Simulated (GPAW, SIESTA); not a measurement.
A SIESTA input for a self-consistent single point of SnPt (P1, 4 atoms in the cell) (DFT, LDA PW92, numerical atomic orbitals TZP, PseudoDojo LDA standard norm-conserving potentials (rewritten from UPF to PSML)):

```
# files in the folder: Sn.psml Pt.psml (PseudoDojo LDA standard)
SystemName  SnPt
SystemLabel siesta

NumberOfAtoms                4
NumberOfSpecies              2
%block ChemicalSpeciesLabel
  1 50 Sn
  2 78 Pt
%endblock ChemicalSpeciesLabel
LatticeConstant              4.061189 Ang
%block LatticeVectors
     1.000000000    0.000000000    0.000000000
    -0.499999877    0.866025442    0.000000000
     0.000000000    0.000000000    1.321304672
%endblock LatticeVectors
AtomicCoordinatesFormat      ScaledCartesian
%block AtomicCoordinatesAndAtomicSpecies
     0.493001540    0.283849365    0.983236980  1
    -0.006581916    0.587877123    0.332068969  1
     0.001720998   -0.011112838    0.656819231  2
     0.011859001    0.005412659    0.009830507  2
%endblock AtomicCoordinatesAndAtomicSpecies

XC.functional                LDA
XC.authors                   PW92
PAO.BasisSize                TZP
PAO.EnergyShift              0.005 Ry
MeshCutoff                   400 Ry
%block kgrid.MonkhorstPack
    5   0   0  0.0
    0   5   0  0.0
    0   0   4  0.0
%endblock kgrid.MonkhorstPack
OccupationFunction           FD
ElectronicTemperature        100.0 meV

MaxSCFIterations             150
SCF.Mixer.Method             Pulay
SCF.Mixer.Weight             0.2
SCF.Mixer.History            6
SCF.DM.Tolerance             1.0E-04
Diag.ParallelOverK           true
WriteForces                  true
```

### Question
Write the same calculation as an input for GPAW.

### Answer
One input that does it (others would too):

```python
from ase import Atoms
from ase.units import GPa
from gpaw import GPAW

atoms = Atoms(['Sn', 'Sn', 'Pt', 'Pt'],
              cell=[[4.061189, 0.000000, 0.000000],
                    [-2.030594, 3.517093, 0.000000],
                    [0.000000, 0.000000, 5.366068]],
              positions=[[2.002172, 1.152766, 3.993111],
                         [-0.026730, 2.387480, 1.348595],
                         [0.006989, -0.045131, 2.667467],
                         [0.048162, 0.021982, 0.039924]],
              pbc=True)

calc = GPAW(mode={'name': 'pw', 'ecut': 600},
            xc='LDA',
            kpts={'size': (5, 5, 4), 'gamma': True},
            occupations={'name': 'fermi-dirac', 'width': 0.1},
            nbands=-12,
            convergence={'density': 1e-05, 'energy': 1e-05},
            symmetry={'symmorphic': False, 'tolerance': 0.0005},
            maxiter=150)

atoms.calc = calc

energy = atoms.get_potential_energy()
print('Energy (eV):', round(energy, 6))
forces = atoms.get_forces()
print('Forces (eV/Ang):')
print(forces.round(5))
stress = atoms.get_stress()
print('Stress (GPa, Voigt):', (stress / GPa).round(4))
```

Basis, cutoffs, solver keys and any potentials are the target program's own. This input uses DFT LDA (Perdew-Wang 92), plane waves, GPAW PAW datasets LDA (gpaw-data 1.0.1). LDA parametrisations can differ slightly between programs.

The starting cell comes from a database of computed structures (which also holds hypothetical and non-ambient phases and stackings), without a prior relaxation at this level. Its atoms were displaced at random from the sites of space group no. 194. For this run, on top of that: lattice scaled by 0.98.
